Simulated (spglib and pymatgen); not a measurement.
## Li₂GeF₆ in P4₂/mnm

Space group P4₂/mnm (No. 136); a = 4.5379 Å, b = 4.5379 Å, c = 8.7233 Å, α = 90.00°, β = 90.00°, γ = 90.00°

| atom | site | symmetry | x | y | z |
|---|---|---|---|---|---|
| Li | 4e | 2.mm | 0.0000 | 0.0000 | 0.3379 |
| Ge | 2a | m.mm | 0.0000 | 0.0000 | 0.0000 |
| F | 4f | m.2m | 0.2824 | 0.2824 | 0.0000 |
| F | 8j | ..m | 0.3083 | 0.3083 | 0.3480 |

Task: List all atoms of the conventional cell.

Result: 18 atoms, in fractional coordinates:

```
atom       x       y       z
----  ------  ------  ------
Li    0.0000  0.0000  0.3379
Li    0.0000  0.0000  0.6621
Li    0.5000  0.5000  0.1621
Li    0.5000  0.5000  0.8379
Ge    0.0000  0.0000  0.0000
Ge    0.5000  0.5000  0.5000
F     0.2176  0.7824  0.5000
F     0.2824  0.2824  0.0000
F     0.7176  0.7176  0.0000
F     0.7824  0.2176  0.5000
F     0.1917  0.8083  0.1520
F     0.1917  0.8083  0.8480
F     0.3083  0.3083  0.3480
F     0.3083  0.3083  0.6520
F     0.6917  0.6917  0.3480
F     0.6917  0.6917  0.6520
F     0.8083  0.1917  0.1520
F     0.8083  0.1917  0.8480
```

Coordinates from mp-7791 of the Materials Project (computed, not measured). By spglib and pymatgen, symprec 0.01 Å.
